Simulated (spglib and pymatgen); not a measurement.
**Nd3GaCo3 structure problem**

The cell below is in an arbitrary setting: basis, origin, orientation and order of atoms are not standard.

```xyz
14
Lattice="2.1063 5.1430 0.0000 4.2126 0.0000 0.0000 2.1063 5.1430 -13.1692" Properties=species:S:1:pos:R:3 pbc="T T T"
Co     0.6728     1.3209    -1.4458
Co     2.7791     3.5282    -6.0328
Co     2.7791     5.2596    -3.4435
Co     2.7791     5.2596   -12.6174
Co     4.8854     7.4669    -8.0305
Co     4.8854     8.6713   -10.0281
Ga     4.8854     4.3939    -4.7382
Ga     6.9917     9.5369   -11.3228
Nd     2.7791     6.5174    -9.9825
Nd     4.8854     7.4135   -12.6630
Nd     2.7791     6.5174    -6.0784
Nd     4.8854     4.4263    -1.4458
Nd     2.7791     2.2704    -3.3979
Nd     4.8854     4.3615    -8.0305
```

Q: What is the symmetry of this crystal? Give space group, standard cell and sites.

A: Orthorhombic, point group mmm, Pearson symbol oS28; the primitive cell holds 14 atoms. Sites, in one of the equivalent choices of origin:

Space group Cmcm (No. 63); a = 4.213 Å, b = 10.286 Å, c = 13.169 Å, α = β = γ = 90.00°

```tsv
atom	site	symmetry	x	y	z
Nd	8f	m..	0.0000	0.2064	0.6018
Nd	4c	m2m	0.0000	0.5031	0.2500
Ga	4b	2/m..	0.0000	0.5000	0.0000
Co	8f	m..	0.0000	0.0842	0.0983
Co	4c	m2m	0.0000	0.2013	0.2500
```

Coordinates from mp-1103877 of the Materials Project (computed, not measured). By spglib and pymatgen, symprec 0.01 Å.
